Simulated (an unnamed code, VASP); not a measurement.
# BN (Qingsongite): VASP beside the unnamed code

Wanted: the spread between two codes on one cell, functional and k mesh. The cell is taken from a series of VASP runs on this material, whose earlier steps may have relaxed, scaled or displaced it; both programs get it as it stands.

Program: the unnamed code. Level of theory: plane waves, with VASP 6.6.1 beside it; zone-centre phonons at PBE and zone-centre phonons at LDA. Results are calculated unless marked as measured.

### 1. Set-up

It takes space group F-43m (No. 216, cubic). Conventional cell: a = 3.625 Å, b = 3.625 Å, c = 3.625 Å, α = 90.00°, β = 90.00°, γ = 90.00°. N has 4 B at 1.57 Å nearest. B has 4 N at 1.57 Å nearest. Farther neighbours and most contacts between anions are not listed.

Structure file:

```cif
data_structure
_symmetry_space_group_name_H-M 'F-43m'
_symmetry_Int_Tables_number 216
_cell_length_a 3.6254
_cell_length_b 3.6254
_cell_length_c 3.6254
_cell_angle_alpha 90.000
_cell_angle_beta 90.000
_cell_angle_gamma 90.000
_cell_volume 47.65
loop_
_atom_site_label
_atom_site_type_symbol
_atom_site_symmetry_multiplicity
_atom_site_Wyckoff_symbol
_atom_site_fract_x
_atom_site_fract_y
_atom_site_fract_z
_atom_site_occupancy
N1 N 4 c 0.25000 0.25000 0.25000 1
B1 B 4 a 0.00000 0.00000 0.00000 1
```

### 2. VASP: zone-centre phonons, PBE

Second derivatives magnify differences that forces hide, and they need a tight electronic threshold.

Lines of VASP's logs that name or quote its potential files are left out.

Contents of INCAR:

```
SYSTEM = BN
PREC = Accurate
ENCUT = 520
EDIFF = 1E-08
NELM = 100
ISMEAR = 0
SIGMA = 0.03
LREAL = .FALSE.
ALGO = Normal
GGA = PE
NBANDS = 10
LORBIT = 11
LWAVE = .FALSE.
LCHARG = .FALSE.
KPAR = 2
IBRION = 8
LEPSILON = .TRUE.
ISIF = 2
```

Contents of POSCAR:

```
BN
1.0
    0.0000000000      1.8127200291      1.8127200291
    1.8127200291      0.0000000000      1.8127200291
    1.8127200291      1.8127200291      0.0000000000
N B
1 1
Direct
    0.7500000000      0.7500000000      0.7500000000
    0.0000000000      0.0000000000      0.0000000000
```

Contents of KPOINTS:

```
Automatic mesh
0
Gamma
14 14 14
0 0 0
```

PAW data sets: N and B (PBE family, release 64).

On the command line:

```console
> mpirun -np 2 vasp_std
```

Numbers of over 12 decimals in the logs are rounded to 6 here.

The log of the run:

```text
[banner, memory and clock lines left out]
running    2 mpi-ranks, on    1 nodes
 distrk:  each k-point on    1 cores,    2 groups
 distr:  one band on    1 cores,    1 groups

 POSCAR found type information on POSCAR N B
 POSCAR found :  2 types and       2 ions
 LDA part: xc-table for (Slater+PW92), standard interpolation
 POSCAR, INCAR and KPOINTS ok, starting setup
 FFT: planning ... GRIDC
 FFT: planning ... GRID_SOFT
 FFT: planning ... GRID
 WAVECAR not read
 entering main loop
       N       E                     dE             d eps       ncg     rms          rms(c)
DAV:   1     0.100642700820E+02    0.10064E+02   -0.50284E+03  2136   0.793E+02
DAV:   2    -0.179126234406E+02   -0.27977E+02   -0.27054E+02  2528   0.171E+02
DAV:   3    -0.184021390984E+02   -0.48952E+00   -0.48872E+00  2444   0.201E+01
DAV:   4    -0.184028125777E+02   -0.67348E-03   -0.67346E-03  2248   0.794E-01
DAV:   5    -0.184028132735E+02   -0.69573E-06   -0.69574E-06  2412   0.259E-02    0.666E+00
DAV:   6    -0.175344258240E+02    0.86839E+00   -0.30467E+00  2226   0.109E+01    0.324E+00
DAV:   7    -0.174648644444E+02    0.69561E-01   -0.98528E-02  2264   0.277E+00    0.191E+00
DAV:   8    -0.174507528522E+02    0.14112E-01   -0.37039E-02  2356   0.149E+00    0.189E-01
DAV:   9    -0.174509355513E+02   -0.18270E-03   -0.93246E-04  2224   0.270E-01    0.801E-02
DAV:  10    -0.174510181246E+02   -0.82573E-04   -0.12037E-04  2270   0.100E-01    0.147E-02
DAV:  11    -0.174510233832E+02   -0.52587E-05   -0.10543E-05  2410   0.275E-02    0.105E-02
DAV:  12    -0.174510233442E+02    0.38981E-07   -0.19938E-06  2328   0.101E-02    0.635E-04
DAV:  13    -0.174510233425E+02    0.17005E-08   -0.27915E-08  2290   0.173E-03
   1 F= -.17451023E+02 E0= -.17451023E+02  d E =-.592275E-40
 Linear response reoptimize wavefunctions to high precision
DAV:   1    -0.174510233625E+02   -0.19971E-07   -0.38698E-09  2270   0.541E-04
DAV:   2    -0.174510233625E+02   -0.10118E-10   -0.21261E-11  1228   0.565E-05
 Linear response G [H, r] |phi>, progress :
  Direction:   1
       N       E                     dE             d eps       ncg     rms
RMM:   1    -0.368861219277E+02   -0.36886E+02   -0.24196E+01  4858   0.523E+01
RMM:   2    -0.320796464695E+02    0.48065E+01   -0.11819E+00  3326   0.102E+01
RMM:   3    -0.320795557343E+02    0.90735E-04   -0.52578E-03  3510   0.447E-01
RMM:   4    -0.320793688826E+02    0.18685E-03   -0.15301E-04  3699   0.329E-02
RMM:   5    -0.320793562655E+02    0.12617E-04   -0.94759E-06  3598   0.243E-03
RMM:   6    -0.320793554985E+02    0.76699E-06   -0.16369E-06  3186   0.269E-04
RMM:   7    -0.320793553853E+02    0.11321E-06   -0.41569E-07  2658   0.927E-05
RMM:   8    -0.320793554402E+02   -0.54974E-07   -0.87332E-07  2578   0.841E-05
RMM:   9    -0.320793554393E+02    0.96847E-09   -0.86283E-07  2483   0.841E-05
RMM:  10    -0.320793554726E+02   -0.33323E-07   -0.98179E-07  2168   0.842E-05
RMM:  11    -0.320793554677E+02    0.49216E-08   -0.95072E-07  1771   0.842E-05
 Linear response G [H, r] |phi>, progress :
  Direction:   2
       N       E                     dE             d eps       ncg     rms
RMM:   1    -0.345950283395E+02   -0.34595E+02   -0.18650E+01  4877   0.498E+01
RMM:   2    -0.327367379732E+02    0.18583E+01   -0.80618E-01  3312   0.890E+00
RMM:   3    -0.327365058832E+02    0.23209E-03   -0.43712E-03  3526   0.385E-01
RMM:   4    -0.327363230206E+02    0.18286E-03   -0.15226E-04  3738   0.289E-02
RMM:   5    -0.327363101027E+02    0.12918E-04   -0.95099E-06  3644   0.224E-03
RMM:   6    -0.327363093311E+02    0.77157E-06   -0.16440E-06  3205   0.261E-04
RMM:   7    -0.327363092173E+02    0.11384E-06   -0.55720E-07  2727   0.101E-04
RMM:   8    -0.327363092737E+02   -0.56399E-07   -0.11019E-06  2678   0.914E-05
RMM:   9    -0.327363092723E+02    0.13544E-08   -0.94939E-07  2633   0.913E-05
RMM:  10    -0.327363093072E+02   -0.34830E-07   -0.62552E-07  2317   0.915E-05
RMM:  11    -0.327363092980E+02    0.91884E-08   -0.15493E-06  1867   0.915E-05
 Linear response G [H, r] |phi>, progress :
  Direction:   3
       N       E                     dE             d eps       ncg     rms
RMM:   1    -0.253337068022E+02   -0.25334E+02    0.75171E+01  4546   0.526E+01
RMM:   2    -0.237768978158E+02    0.15568E+01   -0.11507E+00  3292   0.986E+00
RMM:   3    -0.237806885180E+02   -0.37907E-02   -0.46763E-03  3515   0.486E-01
RMM:   4    -0.237806986628E+02   -0.10145E-04   -0.24592E-05  3695   0.379E-02
RMM:   5    -0.237806987797E+02   -0.11682E-06   -0.13738E-07  3544   0.305E-03
RMM:   6    -0.237806987951E+02   -0.15467E-07   -0.24260E-09  3113   0.338E-04
RMM:   7    -0.237806987970E+02   -0.19181E-08   -0.14090E-08  2582   0.101E-04
 Linear response to external field (no local field effect), progress :
  Direction:   1
       N       E                     dE             d eps       ncg     rms          rms(c)
RMM:   1    -0.143577287822E+00   -0.14358E+00   -0.45116E-01  4649   0.209E+00
RMM:   2    -0.144305282704E+00   -0.72799E-03   -0.45453E-04  3356   0.196E-01
RMM:   3    -0.144306703772E+00   -0.14211E-05   -0.85270E-07  3424   0.739E-03
RMM:   4    -0.144306705652E+00   -0.18798E-08   -0.34118E-09  3279   0.399E-04
 change of polarisation eV/A/(eV/A) component  1 :     0.289     0.123     0.032
 dielectric tensor                  component  1 :     5.384     1.864     0.488
[...]
RMM:   2    -0.773491301524E-01   -0.53974E-03   -0.29851E-04  3352   0.168E-01
RMM:   3    -0.773503818988E-01   -0.12517E-05   -0.60696E-07  3386   0.649E-03
RMM:   4    -0.773503845378E-01   -0.26389E-08   -0.14398E-09  3254   0.365E-04
 change of polarisation eV/A/(eV/A) component  3 :     0.032    -0.042     0.155
 dielectric tensor                  component  3 :     0.489    -0.641     3.350
 Linear response to external field, progress :
  Direction:   1
       N       E                     dE             d eps       ncg     rms          rms(c)
RMM:   1    -0.121425805613E+00   -0.12143E+00   -0.37052E-01 19110   0.194E+00
RMM:   2    -0.122055978927E+00   -0.63017E-03   -0.39093E-04 13839   0.185E-01    0.596E-01
RMM:   3    -0.121011433205E+00    0.10445E-02   -0.92045E-04 14057   0.235E-01    0.356E-01
RMM:   4    -0.127230628065E+00   -0.62192E-02   -0.13653E-03 14022   0.295E-01    0.430E-02
RMM:   5    -0.128071709397E+00   -0.84108E-03   -0.21641E-05 14194   0.396E-02    0.512E-03
RMM:   6    -0.128107414990E+00   -0.35706E-04   -0.15576E-07 14477   0.391E-03    0.268E-03
RMM:   7    -0.128136644193E+00   -0.29229E-04   -0.12290E-07 14236   0.353E-03    0.179E-04
RMM:   8    -0.128137075916E+00   -0.43172E-06   -0.96483E-12 12714   0.106E-04    0.574E-05
RMM:   9    -0.128137132779E+00   -0.56863E-07   -0.60982E-11 11902   0.111E-04    0.357E-06
 change of polarisation eV/A/(eV/A) component  1 :     0.237     0.041     0.025
 dielectric tensor                  component  1 :     4.601     0.626     0.380
 Linear response to external field, progress :
  Direction:   2
       N       E                     dE             d eps       ncg     rms          rms(c)
RMM:   1    -0.121425763920E+00   -0.12143E+00   -0.37052E-01 19105   0.194E+00
RMM:   2    -0.122055948560E+00   -0.63018E-03   -0.39683E-04 13849   0.185E-01    0.596E-01
RMM:   3    -0.121011480386E+00    0.10445E-02   -0.92118E-04 14060   0.235E-01    0.356E-01
RMM:   4    -0.127230811633E+00   -0.62193E-02   -0.13664E-03 14020   0.295E-01    0.430E-02
RMM:   5    -0.128071857398E+00   -0.84105E-03   -0.21642E-05 14194   0.396E-02    0.512E-03
RMM:   6    -0.128107567091E+00   -0.35710E-04   -0.15493E-07 14479   0.391E-03    0.268E-03
RMM:   7    -0.128136785358E+00   -0.29218E-04   -0.12245E-07 14241   0.353E-03    0.178E-04
RMM:   8    -0.128137211387E+00   -0.42603E-06    0.56123E-11 12707   0.104E-04    0.613E-05
RMM:   9    -0.128137281632E+00   -0.70244E-07   -0.15784E-11 11881   0.112E-04    0.596E-06
 change of polarisation eV/A/(eV/A) component  2 :     0.027     0.237     0.029
 dielectric tensor                  component  2 :     0.408     4.601     0.440
 Linear response to external field, progress :
  Direction:   3
       N       E                     dE             d eps       ncg     rms          rms(c)
RMM:   1    -0.121425375048E+00   -0.12143E+00   -0.37052E-01 19108   0.194E+00
RMM:   2    -0.122055972993E+00   -0.63060E-03   -0.39109E-04 13838   0.185E-01    0.596E-01
RMM:   3    -0.121011467531E+00    0.10445E-02   -0.92047E-04 14056   0.235E-01    0.356E-01
RMM:   4    -0.127230791631E+00   -0.62193E-02   -0.13653E-03 14021   0.295E-01    0.430E-02
RMM:   5    -0.128071843273E+00   -0.84105E-03   -0.21639E-05 14193   0.396E-02    0.512E-03
RMM:   6    -0.128107569026E+00   -0.35726E-04   -0.15501E-07 14482   0.391E-03    0.268E-03
RMM:   7    -0.128136785752E+00   -0.29217E-04   -0.12234E-07 14240   0.353E-03    0.178E-04
RMM:   8    -0.128137213802E+00   -0.42805E-06    0.37844E-11 12709   0.104E-04    0.611E-05
RMM:   9    -0.128137282469E+00   -0.68667E-07   -0.40241E-11 11878   0.112E-04    0.587E-06
 change of polarisation eV/A/(eV/A) component  3 :     0.023     0.043     0.237
 dielectric tensor                  component  3 :     0.351     0.655     4.601
 Linear response DOF=           2
 Linear response progress:
  Degree of freedom:   1/  2
       N       E                     dE             d eps       ncg     rms          rms(c)
RMM:   1    -0.231706971187E+00   -0.23171E+00    0.13115E-01 17577   0.333E+00
RMM:   2    -0.227387876598E+00    0.43191E-02   -0.26831E-03 13110   0.520E-01    0.220E-01
RMM:   3    -0.228509631124E+00   -0.11218E-02   -0.39264E-04 12733   0.154E-01    0.119E-01
RMM:   4    -0.230651616679E+00   -0.21420E-02   -0.35727E-04 12322   0.150E-01    0.244E-02
RMM:   5    -0.230725696250E+00   -0.74080E-04   -0.73228E-06 14236   0.279E-02    0.127E-03
RMM:   6    -0.230731920755E+00   -0.62245E-05   -0.42272E-07 13910   0.142E-03    0.551E-04
RMM:   7    -0.230727209688E+00    0.47111E-05   -0.30499E-07 14315   0.759E-04    0.547E-05
RMM:   8    -0.230727331560E+00   -0.12187E-06   -0.68597E-08 13841   0.597E-05    0.265E-05
RMM:   9    -0.230727200394E+00    0.13117E-06   -0.54351E-08 14539   0.477E-05    0.270E-06
RMM:  10    -0.230727210138E+00   -0.97440E-08   -0.55909E-08 13503   0.746E-06    0.113E-06
 first order change of Fermi-energy   0.16135E-03
 force on displaced ion       1 direction 1 : -23.829   0.000   0.000
 Born effective charge ion    1 direction 1 :  -1.906   0.000   0.000
 Linear response progress:
  Degree of freedom:   2/  2
       N       E                     dE             d eps       ncg     rms          rms(c)
RMM:   1    -0.404901211484E-01   -0.40490E-01   -0.21506E-02 21504   0.138E+00
RMM:   2    -0.355532702415E-01    0.49369E-02   -0.18914E-04 13148   0.295E-01    0.135E-01
RMM:   3    -0.356046463746E-01   -0.51376E-04    0.52872E-05 13771   0.701E-02    0.767E-02
RMM:   4    -0.358755720053E-01   -0.27093E-03   -0.11385E-05 13805   0.829E-02    0.764E-03
RMM:   5    -0.358625327792E-01    0.13039E-04    0.26364E-05 14049   0.104E-02    0.114E-03
RMM:   6    -0.358600566573E-01    0.24761E-05    0.23273E-06 14130   0.124E-03    0.445E-04
RMM:   7    -0.358571612099E-01    0.28954E-05    0.15445E-07 14286   0.740E-04    0.719E-05
RMM:   8    -0.358571743532E-01   -0.13143E-07    0.42179E-07 14336   0.786E-05    0.914E-06
RMM:   9    -0.358571314530E-01    0.42900E-07    0.37219E-07 14708   0.145E-05    0.258E-06
RMM:  10    -0.358571295468E-01    0.19062E-08    0.38689E-07 12948   0.557E-06    0.480E-07
RMM:  11    -0.358571311571E-01   -0.16103E-08    0.36059E-07  9473   0.328E-06    0.843E-08
 first order change of Fermi-energy  -0.37363E-05
 force on displaced ion       2 direction 1 : -23.831   0.000   0.000
 Born effective charge ion    2 direction 1 :   1.907   0.000   0.000
 Born effective charges drift removed
 Linear response finished
```

Parts of OUTCAR (step 2):

```text
ion  position               nearest neighbor table
   1  0.750  0.750  0.750-   2 1.57   2 1.57   2 1.57   2 1.57
   2  0.000  0.000  0.000-   1 1.57   1 1.57   1 1.57   1 1.57

  LATTYP: Found a face centered cubic cell.
 ALAT       =     3.6254400582

 Subroutine GETGRP returns: Found 24 space group operations
 (whereof 24 operations were pure point group operations)

The static configuration has the point symmetry T_d .

 Found    104 irreducible k-points:

   k-points           NKPTS =    104   k-points in BZ     NKDIM =    104   number of bands    NBANDS=     10

   dimension x,y,z NGX =    20 NGY =   20 NGZ =   20
   dimension x,y,z NGXF=    40 NGYF=   40 NGZF=   40

   ENCUT  =  520.0 eV  38.22 Ry    6.18 a.u.   4.77  4.77  4.77*2*pi/ulx,y,z

   NELECT =       8.0000    total number of electrons

 k-points in reciprocal lattice and weights: Automatic mesh
   0.00000000  0.00000000  0.00000000       0.000
   0.07142857  0.00000000  0.00000000       0.003
   0.14285714  0.00000000  0.00000000       0.003
   0.21428571  0.00000000  0.00000000       0.003
   0.28571429  0.00000000  0.00000000       0.003
   0.35714286  0.00000000  0.00000000       0.003
   0.42857143  0.00000000  0.00000000       0.003
   0.50000000  0.00000000  0.00000000       0.001
   0.07142857  0.07142857  0.00000000       0.002
[...]
-0.28571429  0.42857143  0.21428571       0.009
  -0.28571429  0.50000000  0.21428571       0.004

 average (electrostatic) potential at core
       1 -60.4955       2 -24.5937

  Total        0.0003944      0.0003944      0.0003944      0.0000000      0.0000000      0.0000000
  in kB        0.0530383      0.0530383      0.0530383      0.0000000      0.0000000      0.0000000
  external PRESSURE =       0.0530383 kB  Pullay stress =       0.0000000 kB

  energy-cutoff  :      520.00
  volume of cell :       11.91
      direct lattice vectors                 reciprocal lattice vectors
     0.000000000  1.812720029  1.812720029    -0.275828585  0.275828585  0.275828585
     1.812720029  0.000000000  1.812720029     0.275828585 -0.275828585  0.275828585
     1.812720029  1.812720029  0.000000000     0.275828585  0.275828585 -0.275828585

 POSITION                                       TOTAL-FORCE (eV/Angst)
 -----------------------------------------------------------------------------------
      2.71908      2.71908      2.71908        -0.000000      0.000000     -0.000000
      0.00000      0.00000      0.00000         0.000000     -0.000000      0.000000
 -----------------------------------------------------------------------------------
    total drift:                               -0.000000     -0.000000     -0.000000

 MACROSCOPIC STATIC DIELECTRIC TENSOR (including local field effects in DFT)
 ------------------------------------------------------
           4.601225    -0.000000     0.000000
          -0.000000     4.601225     0.000000
          -0.000000     0.000000     4.601225
 ------------------------------------------------------

 PIEZOELECTRIC TENSOR (including local field effects)  for field in x, y, z        (C/m^2)
          XX          YY          ZZ          XY          YZ          ZX
  --------------------------------------------------------------------------------
  x     0.00000    -0.00000     0.00000     0.00000     1.03360     0.00000
  y    -0.00000    -0.00000     0.00000     0.00000     0.00000     1.03360
  z    -0.00000    -0.00000     0.00000     1.03360     0.00000     0.00000

 BORN EFFECTIVE CHARGES (including local field effects) (in |e|, cummulative output)
 ---------------------------------------------------------------------------------
 ion    1
    1    -1.90638     0.00000     0.00000
    2    -0.00000    -1.90638    -0.00000
    3     0.00000     0.00000    -1.90638
 ion    2
    1     1.90638    -0.00000    -0.00000
    2     0.00000     1.90638     0.00000
    3     0.00000     0.00000     1.90638

 Eigenvectors and eigenvalues of the dynamical matrix
 ----------------------------------------------------

   1 f  =   30.898134 THz   194.138704 2PiTHz 1030.650822 cm-1   127.784358 meV
             X         Y         Z           dx          dy          dz
      2.719080  2.719080  2.719080    -0.658968    0.038114    0.002002
      0.000000  0.000000  0.000000     0.749945   -0.043376   -0.002279

   2 f  =   30.898134 THz   194.138704 2PiTHz 1030.650822 cm-1   127.784358 meV
             X         Y         Z           dx          dy          dz
      2.719080  2.719080  2.719080    -0.037128   -0.632129   -0.186359
      0.000000  0.000000  0.000000     0.042254    0.719401    0.212087

   3 f  =   30.898134 THz   194.138704 2PiTHz 1030.650822 cm-1   127.784358 meV
             X         Y         Z           dx          dy          dz
      2.719080  2.719080  2.719080     0.008843    0.186159   -0.633215
      0.000000  0.000000  0.000000    -0.010064   -0.211861    0.720637

   4 f/i=    0.000661 THz     0.004151 2PiTHz    0.022039 cm-1     0.002732 meV
             X         Y         Z           dx          dy          dz
      2.719080  2.719080  2.719080    -0.043574    0.350638   -0.662917
      0.000000  0.000000  0.000000    -0.038288    0.308102   -0.582497

   5 f/i=    0.000661 THz     0.004151 2PiTHz    0.022039 cm-1     0.002732 meV
             X         Y         Z           dx          dy          dz
      2.719080  2.719080  2.719080     0.678208    0.301826    0.115066
      0.000000  0.000000  0.000000     0.595933    0.265211    0.101107

   6 f/i=    0.000661 THz     0.004151 2PiTHz    0.022039 cm-1     0.002732 meV
             X         Y         Z           dx          dy          dz
      2.719080  2.719080  2.719080     0.320063   -0.591827   -0.334074
      0.000000  0.000000  0.000000     0.281235   -0.520031   -0.293547

 MACROSCOPIC STATIC DIELECTRIC TENSOR IONIC CONTRIBUTION
 ------------------------------------------------------
           2.316528    -0.000000    -0.000000
          -0.000000     2.316528    -0.000000
          -0.000000     0.000000     2.316528
 ------------------------------------------------------

 ELASTIC MODULI CONTR FROM IONIC RELAXATION (kBar)
 Direction    XX          YY          ZZ          XY          YZ          ZX
 --------------------------------------------------------------------------------
 XX          -0.0000     -0.0000     -0.0000     -0.0000     -0.0000     -0.0000
 YY          -0.0000     -0.0000     -0.0000     -0.0000     -0.0000     -0.0000
 ZZ          -0.0000     -0.0000     -0.0000     -0.0000     -0.0000     -0.0000
 XY          -0.0000     -0.0000     -0.0000    -11.6249      0.0000     -0.0000
 YZ          -0.0000     -0.0000     -0.0000      0.0000    -11.6249      0.0000
 ZX          -0.0000     -0.0000     -0.0000     -0.0000      0.0000    -11.6249
 --------------------------------------------------------------------------------

 PIEZOELECTRIC TENSOR IONIC CONTR  for field in x, y, z        (C/m^2)
          XX          YY          ZZ          XY          YZ          ZX
  --------------------------------------------------------------------------------
  x    -0.00000    -0.00000    -0.00000     0.00000    -0.15441     0.00000
  y    -0.00000    -0.00000    -0.00000    -0.00000     0.00000    -0.15441
  z    -0.00000    -0.00000    -0.00000    -0.15441     0.00000     0.00000
```

(Part 1 of 2 ends here.)

[Lines on the potential files, build, host, timing and source positions are cut from VASP's logs without a mark.]

[Logs are printed without paths, hosts, clocks, repeated set-up lines and the standing remarks that a program may print on its own settings, such as how far it seeks lower states.]

[Hosts, paths, dates, database ids (printed as entryN), source tags and the programs' standing remarks are cut or masked in the printed files.]
